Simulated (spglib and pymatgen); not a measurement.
An unreduced description of a crystal follows.

```yaml
crystal:
  lattice:
    - [0.41180, -2.55058, 3.54927]
    - [-16.82755, 5.39143, 5.82679]
    - [0.79485, -7.41037, -5.41746]
  atoms:
    - { symbol: Br, position: [0.79438, 0.39908, 0.66384] }
    - { symbol: Br, position: [0.29438, 0.82148, 0.65044] }
    - { symbol: Br, position: [0.29438, 0.11128, 0.82124] }
    - { symbol: Br, position: [0.29438, 0.60928, 0.81924] }
    - { symbol: Br, position: [0.79438, 0.32148, 0.08624] }
    - { symbol: Br, position: [0.29438, 0.89908, 0.22804] }
    - { symbol: Br, position: [0.29438, 0.20868, 0.29034] }
    - { symbol: Br, position: [0.29438, 0.51188, 0.09354] }
    - { symbol: Br, position: [0.79438, 0.61128, 0.49504] }
    - { symbol: Br, position: [0.79438, 0.10928, 0.49304] }
    - { symbol: Br, position: [0.79438, 0.70868, 0.22074] }
    - { symbol: Br, position: [0.79438, 0.01188, 0.02394] }
    - { symbol: Cd, position: [0.29438, 0.05158, 0.26584] }
    - { symbol: Cd, position: [0.29438, 0.66898, 0.38324] }
    - { symbol: Cd, position: [0.79438, 0.55158, 0.93104] }
    - { symbol: Cd, position: [0.79438, 0.16898, 0.04844] }
    - { symbol: H, position: [0.29438, 0.27298, 0.64284] }
    - { symbol: H, position: [0.10448, 0.40648, 0.41874] }
    - { symbol: H, position: [0.98428, 0.81408, 0.89554] }
    - { symbol: H, position: [0.48428, 0.31408, 0.82634] }
    - { symbol: H, position: [0.29438, 0.44758, 0.31744] }
    - { symbol: H, position: [0.79438, 0.72448, 0.78314] }
    - { symbol: H, position: [0.60448, 0.90648, 0.48794] }
    - { symbol: H, position: [0.60448, 0.81408, 0.89554] }
    - { symbol: H, position: [0.79438, 0.77298, 0.99684] }
    - { symbol: H, position: [0.79438, 0.99608, 0.55474] }
    - { symbol: H, position: [0.48428, 0.40648, 0.41874] }
    - { symbol: H, position: [0.29438, 0.49608, 0.53114] }
    - { symbol: H, position: [0.10448, 0.31408, 0.82634] }
    - { symbol: H, position: [0.29438, 0.22448, 0.75954] }
    - { symbol: H, position: [0.79438, 0.94758, 0.67144] }
    - { symbol: H, position: [0.98428, 0.90648, 0.48794] }
    - { symbol: N, position: [0.79438, 0.78098, 0.89384] }
    - { symbol: N, position: [0.29438, 0.43958, 0.42044] }
    - { symbol: N, position: [0.79438, 0.93958, 0.55244] }
    - { symbol: N, position: [0.29438, 0.28098, 0.76184] }
```

Q: What is the symmetry of this crystal? Give space group, standard cell and sites.

A: Orthorhombic, point group mmm, Pearson symbol oP36; the primitive cell holds 36 atoms. Sites, in one of the equivalent choices of origin:

Space group Pnma (No. 62); a = 9.214 Å, b = 4.390 Å, c = 16.165 Å, α = β = γ = 90.00°

```tsv
atom	site	symmetry	x	y	z
Cd	4c	.m.	0.1674	0.2500	0.9413
H	4c	.m.	0.3230	0.2500	0.1627
H	4c	.m.	0.4882	0.2500	0.1142
H	8d	1	0.4654	0.0601	0.2038
Br	4c	.m.	0.2179	0.7500	0.2888
Br	4c	.m.	0.1631	0.2500	0.4990
Br	4c	.m.	0.0348	0.2500	0.0984
N	4c	.m.	0.4340	0.2500	0.1707
```

Coordinates from mp-541375 of the Materials Project (computed, not measured). Worked out with spglib and pymatgen to 0.01 Å.
